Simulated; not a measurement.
Input (B3LYP-D3(BJ)/def2-TZVP):

Input for the program:
```yaml
crystal:
  periodic: [false, false, false]
  atoms:
    - {symbol: Re, position_ang: [-0.03436136, 0.00771160, -0.01817723]}
    - {symbol: O, position_ang: [-1.25378778, -1.18403839, -0.00053777]}
    - {symbol: O, position_ang: [-0.23220673, 1.51753490, -0.78555640]}
    - {symbol: F, position_ang: [1.60722872, -0.36070468, 0.85022731]}
basis:
  gaussian:
    orbitals: def2-TZVP
hamiltonian:
  xc: b3lyp
  dispersion: d3bj
magnetization: {spin_polarized: true, initial_magnetization: 2}
phonons: {temperatures: {t_min: 298.15, t_max: 298.15, t_step: 100}}
```

Output:

```
Functional definition: B3LYP
integrals: 0.05 GiB planned
835 factors; their error is unknown
mean field: 0.59 GiB planned
mean field evaluation 1: about -8929.5631 eV, gradient 7.2e1 eV
mean field evaluation 2: about -8724.2350 eV, gradient 2.2e2 eV
mean field evaluation 4: about -8945.1182 eV, gradient 2.5e1 eV
mean field evaluation 8: about -8946.8550 eV, gradient 9.7e-2 eV
mean field evaluation 16: about -8946.8802 eV, gradient 3.0e-4 eV
mean field -8946.88023864 eV, -328.7917843567 hartree, gradient 3.8e-5 eV, S^2 2.005627; 1 other end points of the search recorded, 0 dependent functions left out
the calculation of the forces begins
reference -8946.88044413 eV, -328.7917919082 hartree; 21, 19 occupied and 112, 114 virtual orbitals, 835 factors
these checks for a lower state are left out or cut short: stability, starts, cluster_reference, orbital_swaps, neighbouring_geometries, increment
integrals: 0.05 GiB planned
835 factors; their error is unknown
mean field: 0.59 GiB planned
mean field -8946.88008945 eV, -328.7917788740 hartree, gradient 1.6e-6 eV, S^2 2.005636; 0 other end points of the search recorded, 0 dependent functions left out
the calculation of the forces begins
reference -8946.88029497 eV, -328.7917864268 hartree; 21, 19 occupied and 112, 114 virtual orbitals, 835 factors
these checks for a lower state are left out or cut short: stability, starts, cluster_reference, orbital_swaps, neighbouring_geometries, increment
integrals: 0.05 GiB planned
835 factors; their error is unknown
mean field: 0.59 GiB planned
mean field evaluation 32: about -8946.8551 eV, gradient 2.2e-3 eV
mean field -8946.88008913 eV, -328.7917788625 hartree, gradient 1.5e-6 eV, S^2 2.005618; 0 other end points of the search recorded, 0 dependent functions left out
the calculation of the forces begins
reference -8946.88029459 eV, -328.7917864128 hartree; 21, 19 occupied and 112, 114 virtual orbitals, 835 factors
these checks for a lower state are left out or cut short: stability, starts, cluster_reference, orbital_swaps, neighbouring_geometries, increment
integrals: 0.05 GiB planned
835 factors; their error is unknown
mean field: 0.59 GiB planned
mean field -8946.88014874 eV, -328.7917810530 hartree, gradient 1.2e-6 eV, S^2 2.005599; 0 other end points of the search recorded, 0 dependent functions left out
the calculation of the forces begins
reference -8946.88035423 eV, -328.7917886048 hartree; 21, 19 occupied and 112, 114 virtual orbitals, 835 factors
these checks for a lower state are left out or cut short: stability, starts, cluster_reference, orbital_swaps, neighbouring_geometries, increment
integrals: 0.05 GiB planned
835 factors; their error is unknown
mean field: 0.59 GiB planned
mean field -8946.88018405 eV, -328.7917823507 hartree, gradient 1.2e-6 eV, S^2 2.005655; 0 other end points of the search recorded, 0 dependent functions left out
the calculation of the forces begins
reference -8946.88038953 eV, -328.7917899019 hartree; 21, 19 occupied and 112, 114 virtual orbitals, 835 factors
these checks for a lower state are left out or cut short: stability, starts, cluster_reference, orbital_swaps, neighbouring_geometries, increment
integrals: 0.05 GiB planned
835 factors; their error is unknown
mean field: 0.59 GiB planned
mean field -8946.88017107 eV, -328.7917818735 hartree, gradient 2.7e-6 eV, S^2 2.005611; 0 other end points of the search recorded, 0 dependent functions left out
the calculation of the forces begins
reference -8946.88037655 eV, -328.7917894249 hartree; 21, 19 occupied and 112, 114 virtual orbitals, 835 factors
these checks for a lower state are left out or cut short: stability, starts, cluster_reference, orbital_swaps, neighbouring_geometries, increment
integrals: 0.05 GiB planned
835 factors; their error is unknown
mean field: 0.58 GiB planned
mean field evaluation 64: about -8946.8802 eV, gradient 1.3e-5 eV
mean field -8946.88019900 eV, -328.7917829001 hartree, gradient 2.7e-6 eV, S^2 2.005642; 0 other end points of the search recorded, 0 dependent functions left out
the calculation of the forces begins
reference -8946.88040449 eV, -328.7917904517 hartree; 21, 19 occupied and 112, 114 virtual orbitals, 835 factors
these checks for a lower state are left out or cut short: stability, starts, cluster_reference, orbital_swaps, neighbouring_geometries, increment
integrals: 0.05 GiB planned
835 factors; their error is unknown
mean field: 0.59 GiB planned
mean field -8946.88022265 eV, -328.7917837692 hartree, gradient 2.4e-6 eV, S^2 2.005630; 0 other end points of the search recorded, 0 dependent functions left out
the calculation of the forces begins
reference -8946.88042811 eV, -328.7917913198 hartree; 21, 19 occupied and 112, 114 virtual orbitals, 835 factors
these checks for a lower state are left out or cut short: stability, starts, cluster_reference, orbital_swaps, neighbouring_geometries, increment
integrals: 0.05 GiB planned
835 factors; their error is unknown
mean field: 0.59 GiB planned
mean field -8946.88019473 eV, -328.7917827431 hartree, gradient 2.4e-6 eV, S^2 2.005624; 0 other end points of the search recorded, 0 dependent functions left out
the calculation of the forces begins
reference -8946.88040024 eV, -328.7917902955 hartree; 21, 19 occupied and 112, 114 virtual orbitals, 835 factors
Total energy: -8947.00499882 eV, -328.7963692088 hartree
Atom 0 at    -0.034361     0.007712    -0.018177 Å, force    -0.000039     0.000009    -0.000021 eV/Å
Atom 1 at    -1.253788    -1.184038    -0.000538 Å, force     0.000010    -0.000010     0.000009 eV/Å
Atom 2 at    -0.232207     1.517535    -0.785556 Å, force     0.000015     0.000004     0.000005 eV/Å
Atom 3 at     1.607229    -0.360705     0.850227 Å, force     0.000014    -0.000003     0.000007 eV/Å
Dipole moment:     0.071456    -0.016037     0.037800 e Å
Vibrations: 114.42 168.93 294.06 665.43 964.65 1035.44 cm⁻¹, zero-point energy 0.201037 eV
```

This is an excited triplet: at this geometry the singlet lies 0.31 eV lower at wB97M-V/def2-TZVPD.
